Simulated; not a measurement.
Defect migration in K3YF6 (P2_1/c): K vacancy, charge state -1. Calculation: PBE, PAW (plane waves to 420 eV).

Settings: 80 host sites, the relaxed PBE lattice, the Γ point alone, smearing 0.01 eV, spin-restricted, no image-charge correction. Static, classical nuclei. The charge state is imposed; whether it is stable for some Fermi level was not computed. Forms of the defect that were not tried may lie lower.

One image of a converged migration path:

```
K23Y8F48
1.0
   12.80021     0.00000    -0.07124
    0.00000    13.28905     0.00000
   -6.21856     0.00000     9.19203
K Y F
23 8 48
Direct
  0.13517   0.52523   0.74995
  0.64074   0.02292   0.76678
  0.63101   0.52455   0.75455
  0.36026   0.47491   0.24017
  0.36840   0.98001   0.22926
  0.86579   0.48198   0.24456
  0.87525   0.97058   0.25749
  0.23997   0.09189   0.74681
  0.36358   0.77636   0.74274
  0.86405   0.27352   0.73323
  0.86432   0.77423   0.74149
  0.12651   0.22718   0.24755
  0.14441   0.72055   0.26076
  0.63179   0.22057   0.25793
  0.63888   0.72433   0.25995
  0.24673   0.99873   0.47628
  0.25192   0.49013   0.50561
  0.77022   0.00267   0.51996
  0.74658   0.49759   0.49782
  0.25506   0.25441   0.00633
  0.24891   0.75399   0.99810
  0.73038   0.25336   0.98510
  0.75694   0.74497   0.00166
  0.98971   0.25646   0.48167
  0.00470   0.74993   0.50170
  0.49660   0.24911   0.49861
  0.50313   0.74970   0.50339
  0.00316   0.00082   0.99904
  0.99702   0.49980   0.99549
  0.52238   0.99232   0.02224
  0.49714   0.50030   0.00185
  0.04574   0.03108   0.21702
  0.05277   0.53048   0.21845
  0.58578   0.00755   0.24767
  0.55227   0.53586   0.22535
  0.44555   0.47923   0.78110
  0.43439   0.98290   0.78319
  0.94722   0.46945   0.77474
  0.95209   0.96086   0.78417
  0.45022   0.28218   0.27860
  0.44582   0.78173   0.28079
  0.92424   0.28641   0.25656
  0.95192   0.77250   0.27818
  0.07869   0.22594   0.71540
  0.05562   0.71881   0.72249
  0.55307   0.20915   0.71578
  0.55622   0.72121   0.72589
  0.42622   0.13492   0.00232
  0.37976   0.63850   0.92895
  0.87448   0.13144   0.91346
  0.87294   0.63208   0.91652
  0.11611   0.36582   0.06505
  0.13562   0.87236   0.09082
  0.62602   0.37165   0.08897
  0.63059   0.85507   0.07174
  0.07459   0.40583   0.52661
  0.12824   0.88179   0.56197
  0.62210   0.38203   0.58091
  0.62746   0.88191   0.58166
  0.37821   0.11309   0.41634
  0.38250   0.61481   0.43190
  0.87251   0.12081   0.41537
  0.87544   0.62017   0.42767
  0.33170   0.34351   0.42485
  0.34030   0.83407   0.46278
  0.82898   0.32754   0.46623
  0.84233   0.84114   0.44847
  0.14494   0.17199   0.49825
  0.16571   0.65649   0.55421
  0.66057   0.16329   0.53890
  0.66481   0.66033   0.55015
  0.16279   0.09952   0.06255
  0.15847   0.59467   0.05147
  0.67947   0.07416   0.04550
  0.66179   0.59032   0.05331
  0.33075   0.42521   0.96762
  0.35323   0.91281   0.96896
  0.83301   0.41311   0.94731
  0.84375   0.90648   0.95273
```
Cell charge -1.

Q: Which atoms (counted from 1) feel the largest forces?

A: 
```
atom  element     Fx     Fy  Fz (eV/Å)
----  -------  -----  -----  ---------
8           K  -0.28  -0.32      -0.01
68          F  -0.03  -0.02       0.07
48          F   0.00   0.00      -0.06
77          F  -0.01   0.05      -0.03
24          Y   0.03  -0.02       0.03
```
